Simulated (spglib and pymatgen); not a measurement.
Space group P4/mbm (No. 127); a = 7.332 Å, b = 7.332 Å, c = 3.625 Å, α = 90.00°, β = 90.00°, γ = 90.00°

| atom | site | symmetry | x | y | z |
|---|---|---|---|---|---|
| Dy | 4h | m.2m | 0.1759 | 0.3241 | 0.5000 |
| Ni | 4g | m.2m | 0.3813 | 0.1187 | 0.0000 |
| Sn | 2a | 4/m.. | 0.0000 | 0.0000 | 0.0000 |

Task: Generate every atomic position in the conventional cell.

Result: 10 atoms, in fractional coordinates:

```csv
atom,x,y,z
Dy,0.1759,0.3241,0.5000
Dy,0.3241,0.8241,0.5000
Dy,0.6759,0.1759,0.5000
Dy,0.8241,0.6759,0.5000
Ni,0.1187,0.6187,0.0000
Ni,0.3813,0.1187,0.0000
Ni,0.6187,0.8813,0.0000
Ni,0.8813,0.3813,0.0000
Sn,0.0000,0.0000,0.0000
Sn,0.5000,0.5000,0.0000
```

The structure is the DFT-relaxed one (GGA, GGA+U or r2SCAN) of Materials Project entry mp-1079840. (spglib and pymatgen; tolerance 0.01 Å.)
